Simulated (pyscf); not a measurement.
Structures and frequencies: ωB97X-D3(BJ)/def2-SVP in PySCF. Correlated levels are frozen-core, on RHF or UHF. ΔMP2 is the change of the MP2 total energy from the triple- to the quadruple-zeta basis.

Problem. What is the homolytic dissociation enthalpy (298 K, CCSD(T)/def2-TZVPP + ΔMP2(QZVPP)) of the Al–H bond of `[AlH3]`, to AlH₂• + H•?

Solution. Al–H to AlH₂• + H•: 84.7 kcal/mol. The radicals are drawn with the spin at the cut bond; how far it spreads was not checked. The CCSD(T) − MP2 part came from the unnamed code, without density fitting, on the same reference.
